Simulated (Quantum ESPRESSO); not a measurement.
## TiHg: energy over the lowest against total spin moment, fitted and tested on a withheld row

System: TiHg, 1 Ti and 1 Hg in the cell, space group P4/mmm. Cell as run: a = 3.009, b = 3.009, c = 4.041 Å, angles 90.0, 90.0, 90.0°, 2 atoms. From the study “TiHg: energy against a fixed spin moment”.

Method: PBE; plane waves with GBRV 1.5 PBE potentials (Quantum ESPRESSO 7.5). Settings shared by all rows: cutoff 544.23 eV, 10×10×10 k-mesh, fermi-dirac occupations, smearing width 0.1 eV. The cell holds one seeded atom, so opposed orders, which may lie lower, cannot form in it.

Results; the value marked ? is withheld:

| total spin moment (μB a cell) | energy over the lowest (meV a cell) |
| --- | --- |
| 0 | 5.80 |
| 0.129 | 5.31 |
| 0.258 | 3.98 |
| 0.387 | 2.26 |
| 0.516 | 0.79 |
| 0.644 | 0.06 |
| 0.68888 | 0.00 |
| 0.773 | 0.22 |
| 0.902 | 1.78 |
| 1.031 | 6.26 |
| 1.16 | ? |
| 1.289 | 35.11 |

**Question.** Choose a law, fit it, and give the withheld energy over the lowest (total spin moment = 1.16 μB a cell).

**Law.** Time reversal makes the energy at fixed moment even in the moment, so it is expanded as a Landau series in M². In symbols, E = c0 + c2 M² + c4 M⁴ + c6 M⁶, with energy over the lowest in meV a cell.

**Fit.** Least squares on 11 rows gives c0 = 5.4235, c2 = -20.0599, c4 = 14.9962 and c6 = 4.6991.

| total spin moment (μB a cell) | computed | fit | computed − fit |
| --- | --- | --- | --- |
| 0 | 5.80 | 5.423 | 0.377 |
| 0.129 | 5.31 | 5.094 | 0.216 |
| 0.258 | 3.98 | 4.156 | -0.176 |
| 0.387 | 2.26 | 2.771 | -0.511 |
| 0.516 | 0.79 | 1.234 | -0.444 |
| 0.644 | 0.06 | 0.019 | 0.041 |
| 0.68888 | 0.00 | -0.217 | 0.217 |
| 0.773 | 0.22 | -0.206 | 0.426 |
| 0.902 | 1.78 | 1.560 | 0.220 |
| 1.031 | 6.26 | 6.688 | -0.428 |
| 1.289 | 35.11 | 35.047 | 0.063 |

The fit has a minimum at M = 0.731 μB a cell. 

**Prediction.** At total spin moment = 1.16 μB a cell the law predicts 17.032 meV a cell. The computed value is 16.34 meV a cell, 0.692 below the prediction (4.1 % of it). The row lies between fitted rows, so this is an interpolation. The miss is 2.1 times the rms residual of the fit, 0.323.

Measured cost of this study's runs, whether or not they are used above (Quantum ESPRESSO's pw.x, SCF, PBE, spin-polarised, TiHg, 2 atoms, k-mesh 10×10×10, cutoff 544.2 eV): 12 runs, 16 to 23 s each, on 2 MPI ranks of AMD EPYC 9R45 (Zen 5), shared host.

[Hosts, paths, dates, database ids (printed as entryN), source tags and the programs' standing remarks are cut or masked in the printed files.]

[Where a cell is said to come from a database of computed structures, the database is the Materials Project.]
